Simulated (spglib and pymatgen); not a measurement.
An unreduced description of a crystal follows.

```
CELL_PARAMETERS angstrom
     -3.10486    -3.16422     4.48556
      3.10486    -3.16422     4.48556
     -9.31458     3.16422     4.48556
ATOMIC_POSITIONS crystal
  Mn 0.65232 0.64750 0.29670
  Mn 0.37510 0.70194 0.07392
  Mn 0.01371 0.67472 0.68531
  Mn 0.51371 0.17472 0.68531
  O  0.78672 0.65228 0.43588
  O  0.25652 0.64512 0.42784
  O  0.77090 0.70432 0.94278
  O  0.31516 0.11580 0.89852
  O  0.71226 0.23364 0.47210
  O  0.23956 0.19944 0.43588
  O  0.24070 0.69716 0.93474
  O  0.78786 0.15000 0.93474
  Sn 0.51371 0.67472 0.68531
  Sn 0.51371 0.17472 0.18531
```

Problem. Find the space group, the conventional cell and the occupied Wyckoff positions.

Solution. Orthorhombic, point group mmm, Pearson symbol oI28; the primitive cell holds 14 atoms. Sites, in one of the equivalent choices of origin:

Space group Imma (No. 74); a = 6.210 Å, b = 6.328 Å, c = 8.971 Å, α = β = γ = 90.00°

| atom | site | symmetry | x | y | z |
|---|---|---|---|---|---|
| Mn | 4e | mm2 | 0.0000 | 0.2500 | 0.1386 |
| Mn | 4d | .2/m. | 0.2500 | 0.2500 | 0.7500 |
| Sn | 4b | 2/m.. | 0.0000 | 0.0000 | 0.5000 |
| O | 8i | .m. | 0.2264 | 0.2500 | 0.5006 |
| O | 8h | m.. | 0.0000 | 0.0147 | 0.7279 |

Coordinates from mp-36884 of the Materials Project (computed, not measured). (spglib and pymatgen; tolerance 0.01 Å.)
